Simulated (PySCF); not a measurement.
Gas-phase reaction: 3 GeF2 + 2 GeH3 + 4 HF ⇌ 5 GeH2F2

Computed with PySCF (xtb for GFN2) and rigid-rotor harmonic-oscillator thermochemistry at 1 bar. † marks an energy on the PBE0/def2-TZVP geometry and frequencies; other levels use their own. CCSD(T) freezes the core. 6-31G* has spherical d functions here. Open shells (unrestricted): GeH3 (multiplicity 2); the rest are closed-shell singlets. GFN2 has no spin-polarisation term. Ge: all electrons, no relativistic terms. GeH3, GeH2F2: computed as isolated molecules; such fragments, hydroxides, amides, oligomers or adducts are transient or little studied in the gas. CCSD(T) isn't extrapolated to the basis-set limit; its ΔH°(298 K) is -653.9 kJ in def2-SVP and -638.0 kJ in def2-TZVPP. The harmonic model lacks anharmonicity and excited electronic states, which grow with temperature; levels with a mode under 35 cm⁻¹ are left out.

| level | ΔE electronic, kJ | ΔH°(298 K), kJ | ΔS°(298 K), J/K | ΔG°(2000 K), kJ |
|---|---|---|---|---|
| BLYP/def2-TZVP† | -493 | -484 | -581 | 643 |
| CCSD(T)/def2-TZVPP† | -647 | -638 | -581 | 489 |
| GFN2-xTB | -489 | -484 | -563 | 580 |
| HF/6-31G* | -700 | -686 | -586 | 466 |
| PBE/def2-TZVP† | -554 | -545 | -581 | 582 |
| LDA/def2-TZVP† | -676 | -667 | -581 | 460 |
ΔH° is lowest at HF/6-31G* and highest at GFN2-xTB. No reference value is set beside these.
